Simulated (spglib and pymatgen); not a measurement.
Simulated powder pattern, Co Kα, λ = 1.79026 Å (kinematic, ideal powder, no thermal factors, no anomalous dispersion; the 14 strongest lines at most, above 1 %, up to 2θ = 90°):

| 2θ (°) | I/Imax (%) |
|---|---|
| 24.73 | 100 |
| 31.98 | 48 |
| 34.36 | 17 |
| 35.56 | 36 |
| 35.69 | 41 |
| 40.05 | 20 |
| 40.17 | 77 |
| 40.57 | 60 |
| 41.11 | 72 |
| 43.28 | 16 |
| 47.05 | 21 |
| 49.04 | 51 |
| 51.69 | 36 |
| 73.85 | 17 |

**Question.** Which structure gives this pattern?
(A) TiBr4, P2₁/c (No. 14), a = 10.4442 Å, b = 7.0065 Å, c = 10.4711 Å, α = γ = 90.00°, β = 101.77°
(B) ZrBr2, R-3, hexagonal axes (No. 148), a = b = 13.6628 Å, c = 9.4990 Å, α = β = 90.00°, γ = 120.00°
(C) EuMg, Pm-3m (No. 221), a = b = c = 4.0413 Å, α = β = γ = 90.00°
(D) EuBr2, P4/n, origin choice 1 (No. 85), a = b = 11.5470 Å, c = 7.1219 Å, α = β = γ = 90.00°

**Answer.** D, EuBr2, P4/n, origin choice 1 (No. 85), a = b = 11.5470 Å, c = 7.1219 Å, α = β = γ = 90.00°

Other candidates: ZrBr2, DFT-relaxed, Materials Project mp-28495; TiBr4, DFT-relaxed, Materials Project mp-27634; EuMg, DFT-relaxed, Materials Project mp-21253.

Structure: Materials Project mp-23311, relaxed with DFT. (spglib and pymatgen; tolerance 0.01 Å.)
